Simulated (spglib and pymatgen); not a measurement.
La₂Sb₄Ir₃: one structure

Space group Pnma (No. 62); a = 16.430 Å, b = 4.638 Å, c = 11.095 Å, α = 90.00°, β = 90.00°, γ = 90.00°

| atom | site | symmetry | x | y | z |
|---|---|---|---|---|---|
| La | 4c | .m. | 0.0058 | 0.2500 | 0.7512 |
| La | 4c | .m. | 0.2497 | 0.7500 | 0.4123 |
| Sb | 4c | .m. | 0.1512 | 0.2500 | 0.2245 |
| Sb | 4c | .m. | 0.2081 | 0.2500 | 0.6154 |
| Sb | 4c | .m. | 0.3958 | 0.2500 | 0.4377 |
| Sb | 4c | .m. | 0.4319 | 0.2500 | 0.0504 |
| Ir | 4c | .m. | 0.0566 | 0.2500 | 0.0346 |
| Ir | 4c | .m. | 0.0922 | 0.2500 | 0.4432 |
| Ir | 4c | .m. | 0.3193 | 0.2500 | 0.2229 |

Task: Compute the powder pattern for Cu Kα radiation (λ = 1.54184 Å).

Result: Simulated powder pattern, Cu Kα, λ = 1.54184 Å (kinematic, ideal powder, no thermal factors, no anomalous dispersion; the 30 strongest lines at most, above 1 %, up to 2θ = 90°):

```tsv
2θ (°)	d (Å)	I/Imax (%)	hkl
18.06	4.911	5.8	(301)
19.31	4.597	16	(202)
20.76	4.279	13	(011)
23.09	3.852	7.9	(401)
30.16	2.963	46	(411)
32.27	2.774	6.5	(004)
32.74	2.735	9.7	(104)
32.84	2.728	100	(213)
34.12	2.628	8.1	(204)
34.41	2.606	15	(511)
36.60	2.455	45	(602)
38.83	2.319	51	(020)
41.60	2.171	9.0	(513)
41.62	2.170	5.8	(612)
41.79	2.162	10	(702)
43.96	2.060	8.1	(414)
44.00	2.058	6.7	(711)
45.30	2.002	17	(015)
45.63	1.988	9.3	(613)
45.66	1.987	7.8	(115)+(421)
49.21	1.852	7.7	(811)
49.28	1.849	6.3	(006)+(323)
50.74	1.799	11	(415)
54.42	1.686	29	(622)
58.36	1.581	7.8	(722)
61.86	1.500	6.4	(017)
65.07	1.433	7.5	(815)
66.28	1.410	7.7	(11 1 1)
66.54	1.405	13	(233)
83.34	1.160	5.7	(040)
```

Coordinates from mp-1198252 of the Materials Project (computed, not measured). Worked out with spglib and pymatgen to 0.01 Å.
